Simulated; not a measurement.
Space group Fm-3m (No. 225); a = 5.0622 Å, b = 5.0622 Å, c = 5.0622 Å, α = 90.00°, β = 90.00°, γ = 90.00°

```csv
atom,site,symmetry,x,y,z
S,4a,m-3m,0.0000,0.0000,0.0000
Zn,4b,m-3m,0.5000,0.5000,0.5000
```

In the conventional cell, repeated periodically, the S atom at (0.0000, 0.0000, 0.0000) of the first cell is removed; no atom relaxes.

Task: Give the symmetry of the changed crystal and its independent sites.

Result: Cubic, point group m-3m (order 48, from 48), Pearson symbol cP7. (No energy is implied.) Sites in one of the equivalent settings:

Space group Pm-3m (No. 221); a = b = c = 5.0622 Å, α = β = γ = 90.00°

```tsv
atom	site	symmetry	x	y	z
Zn	3d	4/mm.m	0.0000	0.0000	0.5000
S	3c	4/mm.m	0.0000	0.5000	0.5000
Zn	1b	m-3m	0.5000	0.5000	0.5000
```

Relaxed structure: r2SCAN, not spin-polarised, no dispersion term. These elements were put into this structure type; it need not be a real phase. Analysis: spglib and pymatgen, 0.01 Å.
